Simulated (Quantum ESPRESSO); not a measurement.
CsRb2AlF6 (changed cell): field gradients at the nuclei

```yaml
crystal:
  lattice:
    - [0.00000, 4.59951, 4.73888]
    - [4.59951, 0.00000, 4.73888]
    - [4.59951, 4.59951, 0.00000]
  atoms:
    - { symbol: Cs, position: [0.50000, 0.50000, 0.50000] }
    - { symbol: Rb, position: [0.75000, 0.75000, 0.75000] }
    - { symbol: Rb, position: [0.25000, 0.25000, 0.25000] }
    - { symbol: Al, position: [0.00000, 0.00000, 0.00000] }
    - { symbol: F, position: [0.80091, 0.19909, 0.19909] }
    - { symbol: F, position: [0.19909, 0.80091, 0.80091] }
    - { symbol: F, position: [0.19909, 0.80091, 0.19909] }
    - { symbol: F, position: [0.80091, 0.19909, 0.80091] }
    - { symbol: F, position: [0.19631, 0.19631, 0.80369] }
    - { symbol: F, position: [0.80369, 0.80369, 0.19631] }
```
The cell was made here from a computed Materials Project entry: strained by +2 % along the cube axis and by -1 % across it, atoms relaxed (PBE without dispersion, pw.x of a modified build of Quantum ESPRESSO, symmetry kept). The parent is CsRb2AlF6 in Fm-3m; whether this form has been observed was not checked. Stability against distortions was not tested.

Convention: |Vzz| is the largest principal value, η_Q = (Vxx − Vyy)/Vzz, |C_Q| = |eQVzz/h|. Cores are frozen. Against all-electron runs on small test molecules, this scheme's |Vzz| missed by −7 % on Al, −6 to +4 % (−29 % in KF) on F. Cs had no test against all-electron runs. Spin–orbit coupling is left out, a limit on Cs. Static lattice: thermal averaging is not included.

Quadrupole moments taken as inputs (sizes, barn, from the tables of PySCF and pymatgen): ¹³³Cs 0.00343, ⁸⁵Rb 0.276, ²⁷Al 0.1466.

### Question
What do the calculations give at each independent site (field gradients by the PAW reconstruction of the field gradient on a scalar-relativistic PBE ground state (Quantum ESPRESSO, JTH datasets), 22.5 Ha, k-mesh 4×4×4 through Γ)?

### Answer
| site | site symmetry | Vzz (10²¹ V/m²) | η_Q | ∣C_Q∣ (MHz) |
|---|---|---|---|---|
| Cs (atom 1) | 4/mmm | 4.47 | 0.00 | 0.37 (¹³³Cs) |
| Rb (atoms 2, 3) | -4m2 | under 0.2 | – | under 1.3 (⁸⁵Rb) |
| Al (atom 4) | 4/mmm | 0.56 | 0.00 | 1.99 (²⁷Al) |
| F1 (atoms 5, 6, 7, 8) | m2m | 5.42 | 0.05 | – |
| F2 (atoms 9, 10) | 4mm | 5.62 | 0.00 | – |
